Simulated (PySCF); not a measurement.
AlH2, SMILES [AlH2], multiplicity 2.

Coordinates come from a ωB97X-D3(BJ)/def2-TZVPD optimisation. The spin state was assumed, not searched. The isomer is the one that the SMILES or the coordinates give; other isomers of the formula were not compared.

The numbers are results of TDA-B3LYP/def2-TZVPD (PySCF), not measurements.

Vertical excitations. Gas-phase values at a fixed geometry.

Problem. Give excitation energies, oscillator strengths and character. (Estimate from the structure and the level; the computed values follow.)

Solution. 
```
state    energy (eV)  λ (nm)      f                              main pairs
-------  -----------  ------  -----  --------------------------------------
root 1          1.86     665  0.019                        α HOMO→LUMO 99 %
root 2          4.30     289  0.003                        β HOMO→LUMO 94 %
root 3          4.68     265  0.091                      α HOMO→LUMO+1 92 %
root 4          4.69     264  0.000  α HOMO−1→LUMO 47 %, β HOMO→LUMO+1 52 %
root 5          5.00     248  0.014                      α HOMO→LUMO+3 91 %
root 6          5.04     246  0.166                      α HOMO→LUMO+2 94 %
root 7          5.14     241  0.000  α HOMO−1→LUMO 52 %, β HOMO→LUMO+1 48 %
root 8          5.93     209  0.089   α HOMO→LUMO+4 91 %, β HOMO−1→LUMO 7 %
root 9          5.93     209  0.000                      α HOMO→LUMO+6 99 %
root 10         5.96     208  0.092                      α HOMO→LUMO+5 97 %
```
Unrestricted roots are not spin-pure.
